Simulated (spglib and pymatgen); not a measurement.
## Zr5AlPb3 in P6₃/mcm

Space group P6₃/mcm (No. 193); a = 8.822 Å, b = 8.822 Å, c = 5.956 Å, α = 90.00°, β = 90.00°, γ = 120.00°

```
atom  site  symmetry       x       y       z
----  ----  --------  ------  ------  ------
Zr      4d       3.2  0.3333  0.6667  0.0000
Zr      6g       m2m  0.2662  0.2662  0.2500
Al      2b      -3.m  0.0000  0.0000  0.0000
Pb      6g       m2m  0.6135  0.6135  0.2500
```

All Zr atoms are moved by 0.15 Å along [010], the rest is kept.

Task: Give the symmetry of the changed crystal and its independent sites.

Result: Orthorhombic, point group mm2 (order 4, from 24), Pearson symbol oS36. Sites in one of the equivalent settings:

Space group Amm2 (No. 38); a = 5.956 Å, b = 15.281 Å, c = 8.822 Å, α = β = γ = 90.00°

```csv
atom,site,symmetry,x,y,z
Zr,8f,1,0.2500,0.3333,0.0170
Zr,4d,m..,0.0000,0.1331,0.1501
Zr,4e,m..,0.5000,0.3669,0.3839
Zr,2a,mm2,0.0000,0.0000,0.7508
Zr,2b,mm2,0.5000,0.5000,0.7832
Al,4c,.m.,0.2500,0.0000,0.0000
Pb,4d,m..,0.0000,0.3068,0.3068
Pb,4e,m..,0.5000,0.1932,0.1932
Pb,2a,mm2,0.0000,0.0000,0.3865
Pb,2b,mm2,0.5000,0.5000,0.1135
```

Structure: Materials Project mp-1106219, relaxed with DFT. (spglib and pymatgen; tolerance 0.01 Å.)
